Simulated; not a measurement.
# TaBr2 (1T sheet): how robust is the cRPA U?, part 2 of 2

Wanted: the sensitivity and cost of U and J for TaBr2 (1T sheet).

Constrained RPA on PBE, plane waves, PAW.

So far. Step 4 (Changed: 3×3×1 mesh): On the Ta t2g shell, screening brings the on-site interaction from 9.9 eV down to U = 3.08 eV. Step 5 (Changed: smooth pair densities): On the Ta t2g shell, screening brings the on-site interaction from 8.0 eV down to U = 2.56 eV.

### 7. Changed: a keyword of another program

The input, input.yaml:

```yaml
crystal:
  lattice:
    - [0.0, 2.3421092, 2.3421092]
    - [2.3421092, -2.3421092, 0.0]
    - [17.46662, 17.46662, -17.46662]
  atoms:
    - { symbol: Ta, position: [0.0, 0.0, 0.3177617107] }
    - { symbol: Br, position: [0.3333333333, 0.6666666667, 0.3805448197] }
    - { symbol: Br, position: [0.6666666667, 0.3333333333, 0.2549786017] }
  periodic: [true, true, false]
kpoints:
  mp_grid: { grid: [12, 12, 1] }
hamiltonian:
  xc: pbe
scf:
  occupations: { method: gaussian, width: 0.08 }
  n_extra_bands: 19
  max_iter: 150
  lower_state_search: "off"
output:
  crpa:
    kmesh: [6, 6, 1]
    target_bands: [v2, c1]
    projections: [{ species: Ta, l: d, shell: 5, orbitals: [dxz, dyz, dxy] }]
    NCRPA_BANDS: 1
```

Started as:

```console
$ dft run input.yaml --threads 4 --pin off --max-ram 14745MiB --backend cpu --events-out ev --progress --plain --runs-dir out
```

Numbers of over 12 decimals in the logs are rounded to 6 here.

What it wrote:

```text
Error: YAML parse error: error: line 25 column 5: unknown field `NCRPA_BANDS`, expected one of accuracy, bounded_pairs, pair_densities, n_empty_bands, n_guard_bands, ecut_chi, kmesh, target_bands, projections
  --> <input>:25:5
   |
23 |     target_bands: [v2, c1]
24 |     projections: [{ species: Ta, l: d, shell: 5, orbitals: [dxz, dyz,…
25 |     NCRPA_BANDS: 1
   |     ^ unknown field `NCRPA_BANDS`, expected one of accuracy, bounded_pairs, pair_densities, n_empty_bands, n_guard_bands, ecut_chi, kmesh, target_bands, projections
```

Elapsed: 0.02 s, on 4 threads of Arm Neoverse V1, shared host; peak memory 0.023 GiB.

The run ended with an error.

The program's message: “Error: YAML parse error: error: line 25 column 5: unknown field `NCRPA_BANDS`, expected one of accuracy, bounded_pairs, pair_densities, n_empty_bands, n_guard_bands, ecut_chi, kmesh, target_bands, pro …”

The fault put into this input: a keyword of another program.

### 8. Changed: strain +1.5%

The cell differs from the one that the last finished run ended in (a 3.312 → 3.362 Å, b 3.312 → 3.362 Å).

input.yaml, the sections that differ from step 7:

```yaml
crystal:
  lattice:
    - [0.0, 2.377240838, 2.377240838]
    - [2.377240838, -2.377240838, 0.0]
    - [17.46662, 17.46662, -17.46662]
  atoms:
    - { symbol: Ta, position: [0.0, 0.0, 0.3177617107] }
    - { symbol: Br, position: [0.3333333333, 0.6666666667, 0.3805448197] }
    - { symbol: Br, position: [0.6666666667, 0.3333333333, 0.2549786017] }
  periodic: [true, true, false]
output:
  crpa:
    kmesh: [6, 6, 1]
    target_bands: [v2, c1]
    projections: [{ species: Ta, l: d, shell: 5, orbitals: [dxz, dyz, dxy] }]
  local_orbitals:
    kmesh: [12, 12, 1]
    orbitals: [{ species: Ta, l: d, shell: 5, orbitals: [dxz, dyz, dxy] }]
    window: { bands: [v2, c1] }
    seedname: lo
# kpoints, hamiltonian, scf: as in step 7
```

What it wrote:

```text
[...]
Crystal: 3 atoms, lattice volume = 307.328 Å³
Basis set: ecut = 420 eV, 6081 PW (Γ)
Bands: 33, of which v1, the nominal top of the filled ones, is band 14 counted from 1 (13 counted from 0)
Symmetry: 12 space group operations
[...]
k-points: 19 of 144
[...]
bands read: the sum over 30 bands ends inside a degenerate multiplet in 2 slots, whose members it reads at an even weight; the widest, k=14: bands 30 to 31 (counted from 1) at 1/2 each
  χ-basis size per q: N_G = 1091..1121
[...]
Site 0, 5D, 3 of 5 d orbitals (Wannier functions 1, 2, 3; wannier90's mr 2, 3, 5):
      screened: U = 2.5981 eV, U' = 2.1865 eV, J = 0.1755 eV
      screened, to within: U = 5.3e-3 eV, U' = 5.3e-3 eV, J = 3.4e-4 eV
      bare: V = 8.0546 eV, V' = 7.4359 eV, J = 0.2638 eV
[...]
[key lines of the parts left out:]
SCF converged after 6 iterations
Free energy (F): -15499.819715 eV
Fermi energy:    -3.643390 eV
```

Elapsed: 76 s, on 4 threads; peak memory 1.8 GiB; 4.8 min of CPU time.

This step gave:

| Quantity | Value |
| --- | --- |
| U | 2.598 eV |
| U prime (inter-orbital) | 2.186 eV |
| J | 0.1755 eV |
| bare V | 8.055 eV |
| bare J | 0.2638 eV |
| stated bound on U | 0.005225 eV |
| U over bare V | 0.3226 |
| electrons in the window | 3.000 |
| head of the constrained inverse dielectric matrix | 0.6557 |
| least eigenvalue of the projection's overlap | 0.3167 |
| target functions | 3 |
| bands in the sums | 30 |
| r.m.s. miss of the model bands | 0.008434 eV |
| width of the target bands | 4.481 eV |
| weight of the projected orbitals in the window | 0.7830 |

On the Ta t2g shell, screening brings the on-site interaction from 8.1 eV down to U = 2.60 eV.

### 9. Changed: r2SCAN

This step: constrained RPA on r2SCAN, plane waves, PAW.

input.yaml, the sections that differ from step 8:

```yaml
crystal:
  lattice:
    - [0.0, 2.3421092, 2.3421092]
    - [2.3421092, -2.3421092, 0.0]
    - [17.46662, 17.46662, -17.46662]
  atoms:
    - { symbol: Ta, position: [0.0, 0.0, 0.3177617107] }
    - { symbol: Br, position: [0.3333333333, 0.6666666667, 0.3805448197] }
    - { symbol: Br, position: [0.6666666667, 0.3333333333, 0.2549786017] }
  periodic: [true, true, false]
hamiltonian:
  xc: r2scan
output:
  crpa:
    kmesh: [6, 6, 1]
    target_bands: [v2, c1]
    projections: [{ species: Ta, l: d, shell: 5, orbitals: [dxz, dyz, dxy] }]
# kpoints, scf: as in step 8
```

What it wrote:

```text
[...]
Crystal: 3 atoms, lattice volume = 298.312 Å³
Basis set: ecut = 500 eV, 7459 PW (Γ), exchange–correlation on 100×100×960 points (64 copies of the dense FFT grid, shifted against one another)
Bands: 33, of which v1, the nominal top of the filled ones, is band 14 counted from 1 (13 counted from 0)
Symmetry: 12 space group operations
[...]
k-points: 19 of 144
[...]
the weakly bound empty levels are not read free of the cell's end (no_gap_told)
[...]
χ-basis size per q: N_G = 1053..1101
[...]
Site 0, 5D, 3 of 5 d orbitals (Wannier functions 1, 2, 3; wannier90's mr 2, 3, 5):
      screened: U = 2.9196 eV, U' = 2.4700 eV, J = 0.1926 eV
      screened, to within: U = 6.4e-3 eV, U' = 6.4e-3 eV, J = 3.9e-4 eV
      bare: V = 8.4278 eV, V' = 7.7691 eV, J = 0.2819 eV
[...]
[key lines of the parts left out:]
SCF converged after 6 iterations
Free energy (F): -15531.519637 eV
Fermi energy:    -3.764696 eV
```

Run time: 3.2 min. Hardware: 4 threads; peak memory 2.3 GiB.

Numbers from this step:

| Item | Value |
| --- | --- |
| U | 2.920 eV |
| U prime (inter-orbital) | 2.470 eV |
| J | 0.1926 eV |
| bare V | 8.428 eV |
| bare J | 0.2819 eV |
| stated bound on U | 0.006368 eV |
| U over bare V | 0.3464 |
| electrons in the window | 3.000 |
| head of the constrained inverse dielectric matrix | 0.6823 |
| least eigenvalue of the projection's overlap | 0.3914 |
| target functions | 3 |
| bands in the sums | 30 |
| width of the target bands | 4.998 eV |
| weight of the projected orbitals in the window | 0.7835 |

On the Ta t2g shell, screening brings the on-site interaction from 8.4 eV down to U = 2.92 eV.

### 10. Side by side

Times are wall times on 4 threads of Arm Neoverse V1, shared host, good to a factor of about two.

```tsv
run	bare V (eV)	U (eV)	J (eV)	bound on U (eV)	width (eV)	time
target window	7.95	2.551	0.170	0.0051	4.71	76 s
9×9×1 mesh	7.83	2.510	0.167	0.0049	4.71	4.2 min
3×3×1 mesh	9.93	3.078	0.247	0.0064	4.71	29 s
smooth pair densities	7.95	2.563	0.175	0.0020	4.71	59 s
strain +1.5%	8.05	2.598	0.175	0.0052	4.48	76 s
r2SCAN	8.43	2.920	0.193	0.0064	5.00	3.2 min
```

### 11. Outcome

```json
{
  "target window": "U 2.55 eV, J 0.17 eV",
  "9×9×1 mesh": "U 2.51 eV, J 0.17 eV",
  "3×3×1 mesh": "U 3.08 eV, J 0.25 eV",
  "smooth pair densities": "U 2.56 eV, J 0.17 eV",
  "strain +1.5%": "U 2.60 eV, J 0.18 eV",
  "r2SCAN": "U 2.92 eV, J 0.19 eV"
}
```

**Reading.** 9×9×1 mesh moves U by −0.04 eV at 3.4 times the time. 3×3×1 mesh moves U by +0.53 eV at 0.38 times the time. Smooth pair densities moves U by +0.01 eV. Strain +1.5% moves U by +0.05 eV. r2SCAN moves U by +0.37 eV at 2.6 times the time. The printed bound covers the solver alone, not the mesh. The parent state is non-magnetic and the interaction static (zero frequency); U depends on the window and the orbitals, so it belongs to this model alone. Spin-orbit coupling, which is strong for atoms this heavy, is left out.

[Paths, hosts, dates, memory and timing lines, banners, echoed tables and standing remarks are left out of the program output.]

[Logs are printed without paths, hosts, clocks, repeated set-up lines and the standing remarks that a program may print on its own settings, such as how far it seeks lower states.]

[Runs of the session that timed out or met a known fault of the program may be left out.]

[Hosts, paths, dates, database ids (printed as entryN), source tags and the programs' standing remarks are cut or masked in the printed files.]
